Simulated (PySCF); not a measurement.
Gas-phase reaction: 2 Ga(CH3)2NH2 + C4H10 (n-butane) → 2 GaH(CH3)2 + 2 NH3 + C4H6 (butadiene)

Computed with PySCF and rigid-rotor harmonic-oscillator thermochemistry at 1 bar. S°(298 K) at PBE0/def2-TZVP differs from the NASA 1993 table for C4H10 (n-butane) (-9 J/mol/K); whether the harmonic model or the table's entry is off was not settled. † marks an energy on the PBE0/def2-TZVP geometry and frequencies; other levels use their own. CCSD(T) freezes the core. 6-31G* has spherical d functions here. All species are closed-shell singlets. Ga: all electrons, no relativistic terms. Methyl groups turn as free rotors in Ga(CH3)2NH2, GaH(CH3)2. Ga(CH3)2NH2, GaH(CH3)2: computed as isolated molecules; such fragments, hydroxides, amides, oligomers or adducts are transient or little studied in the gas. CCSD(T) isn't extrapolated to the basis-set limit. The harmonic model lacks anharmonicity and excited electronic states, which grow with temperature; levels with a mode under 35 cm⁻¹ are left out. Internal rotation in C4H10 (n-butane), C4H6 (butadiene) is treated as a harmonic vibration of one conformer, which makes the entropy rough.

ΔH° and ΔS° at 298 K: BLYP/def2-TZVP† 263 kJ, 289 J/K; CCSD(T)/def2-SVP† 350 kJ, 289 J/K; HF/6-31G* 313 kJ, 294 J/K; HF/def2-TZVP† 288 kJ, 289 J/K.

Task: With the heat capacities included, give log10 K (1 bar) at 800, 1400, 1600, 1800, 2500 K from BLYP/def2-TZVP†, CCSD(T)/def2-SVP†, HF/6-31G*, HF/def2-TZVP†.

Result: 
```tsv
T (K)	BLYP/def2-TZVP†	CCSD(T)/def2-SVP†	HF/6-31G*	HF/def2-TZVP†
800	-2.2	-7.9	-5.2	-3.8
1400	4.9	1.6	3.3	3.9
1600	6.0	3.1	4.7	5.2
1800	6.8	4.3	5.7	6.1
2500	8.7	6.8	7.9	8.1
```
